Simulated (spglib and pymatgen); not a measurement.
Simulated powder pattern, Co Kα, λ = 1.79026 Å (kinematic, ideal powder, no thermal factors, no anomalous dispersion; the 14 strongest lines at most, above 1 %, up to 2θ = 90°):

| 2θ (°) | I/Imax (%) |
|---|---|
| 24.24 | 41 |
| 24.49 | 36 |
| 26.49 | 100 |
| 29.90 | 25 |
| 39.02 | 12 |
| 41.20 | 28 |
| 44.35 | 25 |
| 48.51 | 35 |
| 49.65 | 18 |
| 62.12 | 9.3 |
| 66.43 | 15 |
| 66.88 | 13 |
| 77.29 | 10 |
| 80.36 | 8.1 |

Task: Which structure gives this pattern?
A) Rb, I4₁/amd, origin choice 1 (No. 141), a = b = 4.7580 Å, c = 16.9773 Å, α = β = γ = 90.00°
B) Rb, I4/mmm (No. 139), a = b = 5.0683 Å, c = 7.4497 Å, α = β = γ = 90.00°
C) Rb, Fm-3m (No. 225), a = b = c = 7.2798 Å, α = β = γ = 90.00°
D) Rb, P6₃/mmc (No. 194), a = b = 5.0888 Å, c = 16.8837 Å, α = β = 90.00°, γ = 120.00°

Result: D, Rb, P6₃/mmc (No. 194), a = b = 5.0888 Å, c = 16.8837 Å, α = β = 90.00°, γ = 120.00°

Other candidates: Rb, DFT-relaxed, Materials Project mp-12628; Rb, DFT-relaxed, Materials Project mp-975519; Rb, DFT-relaxed, Materials Project mp-639736.

Coordinates from mp-604321 of the Materials Project (computed, not measured). Worked out with spglib and pymatgen to 0.01 Å.
